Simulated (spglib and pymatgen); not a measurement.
# TiPd₃ structure problem

Data:

```
CELL_PARAMETERS angstrom
      3.89766     0.00000     0.00000
      0.00000     3.89766     0.00000
      0.00000     0.00000     3.89766
ATOMIC_POSITIONS crystal
  Ti 0.00000 0.00000 0.00000
  Pd 0.00000 0.50000 0.50000
  Pd 0.50000 0.00000 0.50000
  Pd 0.50000 0.50000 0.00000
```

Determine the space group and list the independent atoms.

Cubic, point group m-3m, Pearson symbol cP4, Cu3Au type structure; the primitive cell holds 4 atoms. Sites, in one of the equivalent choices of origin:

Space group Pm-3m (No. 221); a = b = c = 3.8977 Å, α = β = γ = 90.00°

```csv
atom,site,symmetry,x,y,z
Ti,1a,m-3m,0.0000,0.0000,0.0000
Pd,3c,4/mm.m,0.0000,0.5000,0.5000
```

Coordinates from mp-636328 of the Materials Project (computed, not measured). By spglib and pymatgen, symprec 0.01 Å.
